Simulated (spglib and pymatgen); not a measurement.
# Eu$_{2}$HfTiO$_{6}$: a form to analyse

```yaml
crystal:
  lattice:
    - [0.00000, 4.04121, 4.04121]
    - [4.04121, 0.00000, 4.04121]
    - [4.04121, 4.04121, 0.00000]
  atoms:
    - { symbol: Eu, position: [0.25000, 0.25000, 0.25000] }
    - { symbol: Eu, position: [0.75000, 0.75000, 0.75000] }
    - { symbol: Hf, position: [0.00000, 0.00000, 0.00000] }
    - { symbol: Ti, position: [0.50000, 0.50000, 0.50000] }
    - { symbol: O, position: [0.74507, 0.25493, 0.25493] }
    - { symbol: O, position: [0.25493, 0.74507, 0.74507] }
    - { symbol: O, position: [0.25493, 0.74507, 0.25493] }
    - { symbol: O, position: [0.74507, 0.25493, 0.74507] }
    - { symbol: O, position: [0.25493, 0.25493, 0.74507] }
    - { symbol: O, position: [0.74507, 0.74507, 0.25493] }
```

Task: Give the reciprocal lattice vectors (with 2π) and the volume of the Brillouin zone.

Result: rows in 1/Å:
```
-0.7774   0.7774   0.7774
 0.7774  -0.7774   0.7774
 0.7774   0.7774  -0.7774
```

Zone volume 1.879 Å⁻³.

Task: Reduce the Γ-centred 9×9×9 Monkhorst–Pack mesh by symmetry and time reversal: how many points are left?

Result: 35 of 729.

The structure is the DFT-relaxed one (GGA, GGA+U or r2SCAN) of Materials Project entry mp-1521653. By spglib and pymatgen, symprec 0.01 Å.
